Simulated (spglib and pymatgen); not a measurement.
Space group Pnma (No. 62); a = 5.889 Å, b = 7.496 Å, c = 5.336 Å, α = β = γ = 90.00°

```tsv
atom	site	symmetry	x	y	z
Y	4c	.m.	0.0829	0.2500	0.9818
Mn	4b	-1	0.0000	0.0000	0.5000
O	4c	.m.	0.4584	0.2500	0.1169
O	8d	1	0.1728	0.5557	0.1999
```

### Question
How many optical modes are there at Γ, of which symmetry, and which show in IR and Raman spectra?

### Answer
Point group mmm, 20 atoms in the primitive cell, 60 modes. Γ = 7Ag + 5B1g + 7B2g + 5B3g + 8Au + 10B1u + 8B2u + 10B3u. Acoustic: B1u + B2u + B3u. IR active: 9B1u + 7B2u + 9B3u. Raman active: 7Ag + 5B1g + 7B2g + 5B3g. Silent: 8Au. (Labels as in phonopy's character tables, standard setting.)

### Question
State what symmetry allows for the dielectric, piezoelectric and elastic tensors.

### Answer
- Point group = mmm
- Centre of inversion = yes
- Chiral (Sohncke) group = no
- Spontaneous polarisation = forbidden
- Dielectric tensor = 3 independent; non-zero ε11, ε22, ε33
- Piezoelectric tensor = all zero
- Elastic tensor = 9 independent; non-zero C11, C12, C13, C22, C23, C33, C44, C55, C66

(Cartesian frame: a along x, b in the xy plane; Voigt indices.)

Coordinates from mp-20699 of the Materials Project (computed, not measured). By spglib and pymatgen, symprec 0.01 Å.
